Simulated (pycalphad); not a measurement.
An equivalent pycalphad script:

```python
from pycalphad import Database, equilibrium, calculate, variables as v
import numpy as np
db = Database('COST507.tdb')
comps = ['TA', 'TI', 'VA']
phases = ['BCC_A2', 'HCP_A3', 'LIQUID']
eq = equilibrium(db, comps, phases, {v.X('TI'): 0.3735, v.T: np.arange(3500, 499, -75), v.P: 101325, v.N: 1}, output=['HM', 'SM'])
```

Source of the numbers: pycalphad with the COST 507 light-alloy database (1999); pressure 1 atm. The database dates from 1999; later assessments differ in places, in temperatures and in the compounds included. Amounts are mole fractions of atoms. Kinetics are ignored, which matters at the lower temperatures.

Results at three of the temperatures:

```
T = 2975.00 K, P = 101325 Pa, N = 1 mol of atoms
G = -249978 J/mol, H = 117877 J/mol, S = 123.65 J/(mol K)  (SER reference)
chemical potentials (J/mol): Ta -246874, Ti -255183
phase             fraction      x(Ta)      x(Ti)
LIQUID              1.0000     0.6265     0.3735
```

```
T = 2375.00 K, P = 101325 Pa, N = 1 mol of atoms
G = -180661 J/mol, H = 67793 J/mol, S = 104.61 J/(mol K)  (SER reference)
chemical potentials (J/mol): Ta -183611, Ti -175712
phase             fraction      x(Ta)      x(Ti)
BCC_A2              1.0000     0.6265     0.3735
```

```
T = 950.00 K, P = 101325 Pa, N = 1 mol of atoms
G = -49775 J/mol, H = 22540 J/mol, S = 76.12 J/(mol K)  (SER reference)
chemical potentials (J/mol): Ta -53632, Ti -43306
phase             fraction      x(Ta)      x(Ti)
BCC_A2              1.0000     0.6265     0.3735
```

Changes of the phase set, refined by bisection:

```json
[
 {"T (K)": "2702.6", "phases above": "liquid", "phases below": "bcc + liquid"},
 {"T (K)": "2474.9", "phases above": "bcc + liquid", "phases below": "bcc"},
 {"T (K)": "830.5", "phases above": "bcc", "phases below": "bcc + hcp"}
]
```

BCC_A2 is bcc.
